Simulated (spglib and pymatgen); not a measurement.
```cif
data_Cd3Er3Ga3
_chemical_formula_sum 'Er3 Cd3 Ga3'
_space_group_name_H-M_alt 'P-62m'
_space_group_IT_number 189
_space_group_name_Hall 'P -6 -2'
_cell_length_a 7.14633
_cell_length_b 7.14633
_cell_length_c 4.35581
_cell_angle_alpha 90.000
_cell_angle_beta 90.000
_cell_angle_gamma 120.000
loop_
_atom_site_label
_atom_site_type_symbol
_atom_site_symmetry_multiplicity
_atom_site_Wyckoff_symbol
_atom_site_fract_x
_atom_site_fract_y
_atom_site_fract_z
_atom_site_occupancy
Er1 Er 3 g 0.42466 0.42466 0.50000 1
Cd1 Cd 3 f 0.00000 0.24960 0.00000 1
Ga1 Ga 2 c 0.33333 0.66667 0.00000 1
Ga2 Ga 1 b 0.00000 0.00000 0.50000 1
```

**Question.** List the strongest reflections for Cu Kα radiation (λ = 1.54184 Å).

**Answer.** Simulated powder pattern, Cu Kα, λ = 1.54184 Å (kinematic, ideal powder, no thermal factors, no anomalous dispersion; the 30 strongest lines at most, above 1 %, up to 2θ = 90°):

| 2θ (°) | d (Å) | I/Imax (%) | hkl |
|---|---|---|---|
| 24.92 | 3.573 | 3.7 | (1 1 -2 0) |
| 25.00 | 3.562 | 6.1 | (1 0 -1 1) |
| 28.85 | 3.094 | 14 | (2 0 -2 0) |
| 32.41 | 2.763 | 96 | (1 1 -2 1) |
| 35.59 | 2.523 | 100 | (2 0 -2 1) |
| 38.49 | 2.339 | 50 | (2 1 -3 0) |
| 41.46 | 2.178 | 32 | (0002) |
| 43.89 | 2.063 | 14 | (3 0 -3 0) |
| 43.94 | 2.061 | 9.5 | (2 1 -3 1) |
| 51.13 | 1.787 | 3.5 | (2 2 -4 0) |
| 51.30 | 1.781 | 5.9 | (2 0 -2 2) |
| 53.38 | 1.716 | 14 | (3 1 -4 0) |
| 55.60 | 1.653 | 3.3 | (2 2 -4 1) |
| 57.73 | 1.597 | 26 | (3 1 -4 1) |
| 57.85 | 1.594 | 30 | (2 1 -3 2) |
| 59.77 | 1.547 | 4.4 | (4 0 -4 0) |
| 61.96 | 1.498 | 10 | (3 0 -3 2) |
| 69.62 | 1.351 | 3.6 | (4 1 -5 0) |
| 69.65 | 1.350 | 21 | (3 2 -5 1) |
| 69.76 | 1.348 | 13 | (3 1 -4 2) |
| 69.94 | 1.345 | 10 | (1 1 -2 3) |
| 71.82 | 1.314 | 13 | (2 0 -2 3) |
| 73.40 | 1.290 | 6.9 | (4 1 -5 1) |
| 75.35 | 1.261 | 4.4 | (4 0 -4 2) |
| 77.05 | 1.238 | 3.7 | (5 0 -5 0) |
| 80.67 | 1.191 | 4.6 | (3 3 -6 0) |
| 80.70 | 1.191 | 4.7 | (5 0 -5 1) |
| 84.39 | 1.148 | 4.2 | (4 1 -5 2) |
| 86.08 | 1.130 | 3.3 | (4 2 -6 1) |
| 88.12 | 1.109 | 8.2 | (3 1 -4 3) |

The structure is the DFT-relaxed one (GGA, GGA+U or r2SCAN) of Materials Project entry mp-1078684. By spglib and pymatgen, symprec 0.01 Å.
